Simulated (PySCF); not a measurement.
Gas-phase reaction: AsH3 ⇌ AsH2 + H

Energies from PySCF, thermal terms from the rigid-rotor harmonic-oscillator model, ideal gas at 1 bar. † marks an energy on the PBE0/def2-TZVP geometry and frequencies; other levels use their own. CCSD(T) freezes the core. 6-31G* has spherical d functions here. Open shells (unrestricted): AsH2 (multiplicity 2), H (multiplicity 2); the rest are closed-shell singlets. B3LYP is the form with VWN-RPA correlation. As: all electrons, no relativistic terms. AsH2: computed as isolated molecules; such fragments, hydroxides, amides, oligomers or adducts are transient or little studied in the gas. CCSD(T) isn't extrapolated to the basis-set limit; its ΔH°(298 K) is 296.7 kJ in def2-SVP and 310.9 kJ in def2-TZVPP. The harmonic model lacks anharmonicity and excited electronic states, which grow with temperature; levels with a mode under 35 cm⁻¹ are left out.

ΔH° and ΔS° at 298 K: B3LYP/6-31G* 307 kJ, 117 J/K; B3LYP/def2-TZVP† 309 kJ, 117 J/K; CCSD(T)/def2-SVP† 297 kJ, 117 J/K.

Problem. With the heat capacities included, give log10 K (1 bar) at 600, 1400, 1800, 2000, 2500 K from B3LYP/6-31G*, B3LYP/def2-TZVP†, CCSD(T)/def2-SVP†.

Solution. 
| T (K) | B3LYP/6-31G* | B3LYP/def2-TZVP† | CCSD(T)/def2-SVP† |
|---|---|---|---|
| 600 | -20.5 | -20.6 | -19.6 |
| 1400 | -4.9 | -5.0 | -4.5 |
| 1800 | -2.3 | -2.4 | -2.0 |
| 2000 | -1.4 | -1.5 | -1.1 |
| 2500 | 0.2 | 0.2 | 0.4 |
